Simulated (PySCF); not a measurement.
PySCF input (BP86/def2-SVP):

```python
from pyscf import gto, dft

mol = gto.M(
    atom='''
    Be   -1.08798700   -0.64175900    0.00467500
    Be    1.09965000   -0.62090800    0.02888200
    Be   -0.01166300    1.26266800   -0.03355700
    ''',
    basis='def2-svp',
    charge=0,
    spin=0,
    verbose=4,
)

mf = dft.RKS(mol, xc='bp86')
mf.grids.level = 3
mf.conv_tol = 1e-9
mf.max_cycle = 100
mf.max_memory = 1500
mf.kernel()
if not mf.converged:
    mf = mf.newton()
    mf.kernel(mf.make_rdm1())
mf.dip_moment()
```

From the output:

```
becke partition: Becke, JCP 88, 2547 (1988); DOI:10.1063/1.454033
pruning grids: <function nwchem_prune>
grids dens level: 3
symmetrized grids: False
atomic radii adjust function: <function treutler_atomic_radii_adjust>
small_rho_cutoff = 0
Set gradient conv threshold to 3.16228e-05
Initial guess from minao.
tot grids = 41168
init E= -44.1626356004871
  HOMO = -0.196652630414774  LUMO = -0.158400454298628  gap/eV = 1.04089
cycle= 1 E= -43.9778540554948  delta_E= 0.185  |g|= 0.11  |ddm|= 1.93
  HOMO = -0.157332465210106  LUMO = -0.111769157621741  gap/eV = 1.23984
cycle= 2 E= -43.9693453406035  delta_E= 0.00851  |g|= 0.143  |ddm|= 0.839
  HOMO = -0.181532063741583  LUMO = -0.141598313960694  gap/eV = 1.08665
cycle= 3 E= -43.9909205293061  delta_E= -0.0216  |g|= 0.0013  |ddm|= 0.495
  HOMO = -0.181778324345881  LUMO = -0.141536696527956  gap/eV = 1.09503
cycle= 4 E= -43.990923232617  delta_E= -2.7e-06  |g|= 0.000399  |ddm|= 0.0279
  HOMO = -0.181837768847858  LUMO = -0.141595979155809  gap/eV = 1.09503
cycle= 5 E= -43.9909233973415  delta_E= -1.65e-07  |g|= 7.78e-05  |ddm|= 0.00184
  HOMO = -0.181840045624739  LUMO = -0.141597798364054  gap/eV = 1.09505
cycle= 6 E= -43.9909233991667  delta_E= -1.83e-09  |g|= 6.44e-05  |ddm|= 0.000343
  HOMO = -0.181844135001779  LUMO = -0.141601123440577  gap/eV = 1.09507
cycle= 7 E= -43.9909234030777  delta_E= -3.91e-09  |g|= 7.55e-07  |ddm|= 0.000245
  HOMO = -0.181843725387424  LUMO = -0.141600794225312  gap/eV = 1.09507
cycle= 8 E= -43.9909234030785  delta_E= -7.18e-13  |g|= 7.75e-09  |ddm|= 4.19e-06
  HOMO = -0.181843729560617  LUMO = -0.141600795899234  gap/eV = 1.09507
Extra cycle  E= -43.9909234030784  delta_E= 2.13e-14  |g|= 7.87e-09  |ddm|= 1.3e-07
converged SCF energy = -43.9909234030784
Dipole moment(X, Y, Z, Debye):  0.00000,  0.00001, -0.00001
```

The geometry given is a B3LYP-D3(BJ)/def2-TZVP minimum.
